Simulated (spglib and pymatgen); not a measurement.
Simulated powder pattern, Fe Kα, λ = 1.93735 Å (kinematic, ideal powder, no thermal factors, no anomalous dispersion; the 14 strongest lines at most, above 1 %, up to 2θ = 90°):

```
2θ (°)  I/Imax (%)
------  ----------
17.41          6.9
20.12           28
35.23          100
40.90           81
45.99           12
53.99          4.1
59.23           53
63.22          6.2
70.83           38
74.49           18
77.20          2.7
78.09          3.4
84.29          2.3
88.67          8.9
```

### Question
Which structure gives this pattern?
A) K2NaScF6, Fm-3m (No. 225), a = b = c = 8.6097 Å, α = β = γ = 90.00°
B) K2NaScBr6, Fm-3m (No. 225), a = b = c = 11.0886 Å, α = β = γ = 90.00°
C) Cs2NaScBr6, Fm-3m (No. 225), a = b = c = 11.2750 Å, α = β = γ = 90.00°

### Answer
B, K2NaScBr6, Fm-3m (No. 225), a = b = c = 11.0886 Å, α = β = γ = 90.00°

Other candidates: Cs2NaScBr6, DFT-relaxed, Materials Project mp-1112534; K2NaScF6, DFT-relaxed, Materials Project mp-6058.

The structure is the DFT-relaxed one (GGA, GGA+U or r2SCAN) of Materials Project entry mp-1111649. Analysis: spglib and pymatgen, 0.01 Å.
